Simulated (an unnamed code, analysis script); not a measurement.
## Energy of spin spirals in CaMn2P2

Aim: the energy of CaMn2P2 as its moments wind into spirals of wavevector q.

Main program and level: unnamed code; PBE, PAW set soft_2.

This is a report of a sequence of runs, with most program output left out.

In doubt: warnings of the run leave room for a lower electronic state (step 8), so energies may not be the lowest and differences between runs may mislead.

### Step 1. The starting structure

It takes space group P-3m1 (No. 164, trigonal). The conventional cell has a = 3.795 Å, b = 3.795 Å, c = 6.782 Å, α = 90.00°, β = 90.00°, γ = 120.00°. Ca has 6 P at 2.91 Å nearest. Mn has 4 P at 2.27 to 2.30 Å nearest. Nearest to P lie 4 Mn at 2.27 to 2.30 Å and 3 Ca at 2.91 Å. Farther neighbours are not listed.

The cell comes from the Materials Project, a database of computed structures, and the real compound, where it exists, may take another one.

The cell of this run holds 5 atoms, 2 of them with a starting moment; values «a cell» refer to the cell of the run in question.

### Step 2. Collinear start 1: ferro ++

The order that a run ends on hangs on its start, so several orders are typed and the lowest is carried on. The program's own search can turn an unstable start over.

input.yaml reads:

```yaml
crystal:
  lattice:
    - [3.7945547274, 0.0, 0.0]
    - [-1.8972773637, 3.28618079, 0.0]
    - [0.0, 0.0, 6.781744]
  atoms:
    - { symbol: Ca, position: [0.0, 0.0, 0.0] }
    - { symbol: Mn, position: [0.33333333, 0.66666667, 0.61665], spin: 3.5 }
    - { symbol: Mn, position: [0.66666667, 0.33333333, 0.38335], spin: 3.5 }
    - { symbol: P, position: [0.66666667, 0.33333333, 0.718005] }
    - { symbol: P, position: [0.33333333, 0.66666667, 0.281995] }
magnetization:
  spin_polarized: true
kpoints:
  mp_grid: { grid: [8, 8, 4] }
hamiltonian:
  xc: pbe
scf:
  occupations: { method: fermi_dirac, width: 0.05 }
  max_iter: 120
  convergence: { dr2_threshold: 1.0e-08 }
output:
  write_density: true
  write_potential: true
  elf: true
  volumetric_format: npy
```

Launch:

```bash
$ dft run input.yaml --threads 1 --pin off --max-ram 2048MiB --backend cpu --events-out ev --progress --plain --runs-dir out
```

It took 22 s on 1 thread of Arm Neoverse V1, shared host; peak memory 0.45 GiB.

It ends ferromagnetic, with 1.87 μB on the largest site.

### Step 3. Collinear start 2: antiferro +-

The density is converged from the given moments; the state reached depends on that start.

input.yaml, the sections that differ from step 2:

```yaml
crystal:
  lattice:
    - [3.7945547274, 0.0, 0.0]
    - [-1.8972773637, 3.28618079, 0.0]
    - [0.0, 0.0, 6.781744]
  atoms:
    - { symbol: Ca, position: [0.0, 0.0, 0.0] }
    - { symbol: Mn, position: [0.33333333, 0.66666667, 0.61665], spin: 3.5 }
    - { symbol: Mn, position: [0.66666667, 0.33333333, 0.38335], spin: -3.5 }
    - { symbol: P, position: [0.66666667, 0.33333333, 0.718005] }
    - { symbol: P, position: [0.33333333, 0.66666667, 0.281995] }
# magnetization, kpoints, hamiltonian, scf: as in step 2
# output: removed
```

Elapsed: 33 s, on 1 thread; peak memory 0.43 GiB.

It ends antiferromagnetic, with 2.36 μB on the largest site.

### Step 4. Which start is lowest

| typed order | atoms | final state | energy (meV/atom) | largest moment (μB) |
| --- | --- | --- | --- | --- |
| ferro ++ | 5 | ferromagnetic | 1.72 | 1.87 |
| antiferro +- | 5 | antiferromagnetic | 0.00 | 2.36 |

The session goes on from the lowest state with moments found, typed antiferro +-.

Spin moment in the atom's sphere by atom:

| atom | spin moment in the atom's sphere (μB) |
| --- | --- |
| Ca1 | 0.00 |
| Mn2 | 2.36 |
| Mn3 | -2.36 |
| P4 | -0.02 |
| P5 | 0.02 |

Tables count atoms from 1; parts of the log count from 0.

### Step 5. The same state on a denser mesh

Levels at the Fermi energy are partly filled, so moments and energy differences can hang on the k-mesh, and the state is solved again on a denser one.

input.yaml, the sections that differ from step 3:

```yaml
crystal:
  lattice:
    - [3.7945547274, 0.0, 0.0]
    - [-1.8972773637, 3.28618079, 0.0]
    - [0.0, 0.0, 6.781744]
  atoms:
    - { symbol: Ca, position: [0.0, 0.0, 0.0] }
    - { symbol: Mn, position: [0.33333333, 0.66666667, 0.61665], spin: 2.36 }
    - { symbol: Mn, position: [0.66666667, 0.33333333, 0.38335], spin: -2.36 }
    - { symbol: P, position: [0.66666667, 0.33333333, 0.718005] }
    - { symbol: P, position: [0.33333333, 0.66666667, 0.281995] }
kpoints:
  mp_grid: { grid: [12, 12, 6] }
basis:
  ecutwfc: 420.0
checkpoint:
  read: start
  write: ck
  compress: false
  write_wavefunctions: false
  write_every: 100000
# magnetization, hamiltonian, scf: as in step 3
```

Launch:

```bash
$ dft run input.yaml --threads 4 --pin off --max-ram 8192MiB --backend cpu --events-out ev --progress --plain --runs-dir out
```

Run time: 13 s. Hardware: 4 threads; peak memory 0.66 GiB.

Spin moment in the atom's sphere by atom:

| atom | spin moment in the atom's sphere (μB) |
| --- | --- |
| Ca1 | 0.00 |
| Mn2 | 2.37 |
| Mn3 | -2.37 |
| P4 | -0.02 |
| P5 | 0.02 |

The run ends antiferromagnetic, with a net moment of 0 μB a cell.

Each spiral starts from these moments, tilted 90° from the rotation axis z (a flat spiral); sizes are free, while the program holds flat spirals in their plane. Spin–orbit coupling is switched off, so the energy does not depend on how the axis lies in the crystal. The folder named start holds the saved collinear state, from which each run begins.

The runs on spinors take the mesh 12×12×8.

### Step 6. q = (0, 0, 0)

The reference is the same input at q = 0, so that basis and exchange-correlation form match those at other q. Every q is chosen so that q/2 is a mesh vector: every spiral then samples the k-points of q = 0, and much mesh noise cancels.

input.yaml reads:

```yaml
crystal:
  lattice:
    - [3.7945547274, 0.0, 0.0]
    - [-1.8972773637, 3.28618079, 0.0]
    - [0.0, 0.0, 6.781744]
  atoms:
    - { symbol: Ca, position: [0.0, 0.0, 0.0] }
    - { symbol: Mn, position: [0.33333333, 0.66666667, 0.61665], spin: 2.37, spin_axis: [1.0, 0.0, 0.0] }
    - { symbol: Mn, position: [0.66666667, 0.33333333, 0.38335], spin: 2.37, spin_axis: [-1.0, 0.0, 0.0] }
    - { symbol: P, position: [0.66666667, 0.33333333, 0.718005] }
    - { symbol: P, position: [0.33333333, 0.66666667, 0.281995] }
kpoints:
  mp_grid: { grid: [12, 12, 8] }
hamiltonian:
  xc: pbe
scf:
  occupations: { method: fermi_dirac, width: 0.05 }
  max_iter: 120
  convergence: { dr2_threshold: 1.0e-08 }
basis:
  ecutwfc: 420.0
magnetization:
  noncollinear: true
  spin_spiral: { q: [0.0, 0.0, 0.0] }
checkpoint:
  read: start
```

Launch:

```bash
$ dft run input.yaml --threads 1 --pin off --max-ram 2048MiB --backend cpu --events-out ev --progress --plain --runs-dir out
```

Wall time 3.4 min (1 thread); peak memory 1.1 GiB.

The largest moment is 2.37 μB, against 2.37 μB in the collinear run.

### Step 7. q = (0, 0, 0.25)

Only q changes. The cell stays that of the crystal, since the generalised Bloch theorem carries the rotation from cell to cell.

Edit input.yaml of step 6 so:

```diff
@@ -23,3 +23,3 @@
   noncollinear: true
-  spin_spiral: { q: [0.0, 0.0, 0.0] }
+  spin_spiral: { q: [0.0, 0.0, 0.25] }
 checkpoint:
```

It took 12 min on 1 thread; peak memory 1.2 GiB.

The energy of the cell lies 9.69 meV above that at q = 0, and the largest moment is 2.34 μB against 2.37 μB.

### Step 8. q = (0, 0, 0.5)

Edit input.yaml of step 7 so:

```diff
@@ -23,3 +23,3 @@
   noncollinear: true
-  spin_spiral: { q: [0.0, 0.0, 0.25] }
+  spin_spiral: { q: [0.0, 0.0, 0.5] }
 checkpoint:
```

Run time: 9.8 min. Hardware: 1 thread; peak memory 1.2 GiB.

The energy of the cell lies 23.7 meV above that at q = 0, and the largest moment is 2.22 μB against 2.37 μB.

### Step 9. q = (0.333, 0, 0)

Edit input.yaml of step 8 so:

```diff
@@ -23,3 +23,3 @@
   noncollinear: true
-  spin_spiral: { q: [0.0, 0.0, 0.5] }
+  spin_spiral: { q: [0.33333333, 0.0, 0.0] }
 checkpoint:
```

Launch:

```bash
$ dft run input.yaml --threads 2 --pin off --max-ram 4096MiB --backend cpu --events-out ev --progress --plain --runs-dir out
```

Elapsed: 9.6 min, on 2 threads; peak memory 2.3 GiB.

The energy of the cell lies 6.52 meV below that at q = 0, and the largest moment is 2.33 μB against 2.37 μB.

### Step 10. q = (0.5, 0.167, 0)

Edit input.yaml of step 9 so:

```diff
@@ -23,3 +23,3 @@
   noncollinear: true
-  spin_spiral: { q: [0.33333333, 0.0, 0.0] }
+  spin_spiral: { q: [0.5, 0.16666667, 0.0] }
 checkpoint:
```

The job ended after 27 min (2 threads; peak memory 3.6 GiB).

The energy of the cell lies 41.1 meV above that at q = 0, and the largest moment is 2.08 μB against 2.37 μB.

The other 4 runs of this kind were made alike; their results stand in the table below.

### Step 11. Side runs that gave no result

| changed | outcome |
| --- | --- |
| none (memory cap of the command) | refused or stopped by the program |
| hamiltonian.xc | cut off at the time limit |

### Step 12. E(q)

| q (reciprocal lattice) | path length (1/Å) | E(q) − E(0) (meV a magnetic atom) | \|m\| Mn no. 2 (μB) | \|m\| Mn no. 3 (μB) |
| --- | --- | --- | --- | --- |
| (0, 0, 0) | 0.000 | 0.00 | 2.37 | 2.37 |
| (0.167, 0, 0) | 0.319 | -3.69 | 2.37 | 2.37 |
| (0.333, 0, 0) | 0.637 | -3.26 | 2.33 | 2.33 |
| (0.5, 0, 0) | 0.956 | 13.70 | 2.18 | 2.18 |
| (0.5, 0.167, 0) | 1.275 | 20.55 | 2.08 | 2.08 |
| (0.333, 0.333, 0) | 1.593 | 25.62 | 2.08 | 2.08 |
| (0.167, 0.167, 0) | 2.145 | -6.67 | 2.35 | 2.35 |
| (0, 0, 0) | 2.697 | 0.00 | 2.37 | 2.37 |
| (0, 0, 0.25) | 2.929 | 4.85 | 2.34 | 2.34 |
| (0, 0, 0.5) | 3.160 | 11.84 | 2.22 | 2.22 |

### Step 13. Outcome

| Item | Value |
| --- | --- |
| lowest point of the path | q = (0.167, 0.167, 0), -6.67 meV a magnetic atom from q = 0 |
| highest point | 25.6 meV a magnetic atom |

What this shows: The state at q = (0.167, 0.167, 0) lies 6.67 meV a magnetic atom below the antiferromagnetic start, so that start is not the lowest state. The moments change by at most 13 % from their size at q = 0, a modest change. At some q the unlocked sublattices turned against each other, and such points are left out of a fit. No spin model is given, since this treatment keeps to cells with one magnetic atom. States with other phases between the sublattices can lie lower than any point of this path. The 9 spiral runs took 1.9 h of wall time, added up. Energies are free energies at a smearing of 0.05 eV, and with partly filled levels differences shift, at times strongly, as the smearing goes to zero.

[Logs and program files are shortened in this print: banners, set-up blocks, solver, clock and traceback lines can be left out without a mark of their own.]

[Logs are printed without paths, hosts, clocks, repeated set-up lines and the standing remarks that a program may print on its own settings, such as how far it seeks lower states.]

[Hosts, paths, dates, database ids (printed as entryN), source tags and the programs' standing remarks are cut or masked in the printed files.]
